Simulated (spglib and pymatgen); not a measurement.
PrSbIr: orthorhombic, a = 7.4700 Å, b = 4.5960 Å, c = 7.9783 Å, α = 90.00°, β = 90.00°, γ = 90.00°.

### Question
Compute d for (0 2 -1) and (-1 1 0) and their interplanar angle.

### Answer
d(0 2 -1) = 2.208 Å, d(-1 1 0) = 3.914 Å, angle between normals 35.1°; both lie in the zone [112].

### Question
Compute d for (103) and (-1 3 -2) and their interplanar angle.

### Answer
d(103) = 2.505 Å, d(-1 3 -2) = 1.405 Å, angle between normals 113.3°; both lie in the zone [-9 -1 3].

### Question
Give the spacings of the planes (-1 3 -2) and (133) and the angle between them.

### Answer
d(-1 3 -2) = 1.405 Å, d(133) = 1.307 Å, angle between normals 54.8°; both lie in the zone [15 1 -6].

The structure is the DFT-relaxed one (GGA, GGA+U or r2SCAN) of Materials Project entry mp-1209285. By spglib and pymatgen, symprec 0.01 Å.
